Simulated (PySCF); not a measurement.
Gas-phase reaction: SiCl3F → SiCl3 + F

Energies from PySCF, thermal terms from the rigid-rotor harmonic-oscillator model, ideal gas at 1 bar. † marks an energy on the PBE0/def2-TZVP geometry and frequencies; other levels use their own. CCSD(T) freezes the core. 6-31G* has spherical d functions here. Open shells (unrestricted): SiCl3 (multiplicity 2), F (multiplicity 2); the rest are closed-shell singlets. Spin-orbit splitting is ignored; it lowers the true energy and changes the entropy of F. B3LYP is the form with VWN-RPA correlation. CCSD(T) isn't extrapolated to the basis-set limit.

```tsv
level	ΔH°(298 K), kJ
B3LYP/6-31G*	___
BLYP/def2-TZVP†	___
CCSD(T)/def2-TZVPP†	637
M06-2X/def2-TZVP†	639
PBE/def2-SVP	___
PBE0/def2-QZVP†	___
PBE0/def2-TZVP	617
ωB97M-V/def2-TZVP†	650
```

Question: Some entries are withheld; supply them.

Answer: 
- B3LYP/6-31G*, ΔH°(298 K), kJ: 616
- BLYP/def2-TZVP†, ΔH°(298 K), kJ: 615
- PBE/def2-SVP, ΔH°(298 K), kJ: 623
- PBE0/def2-QZVP†, ΔH°(298 K), kJ: 619
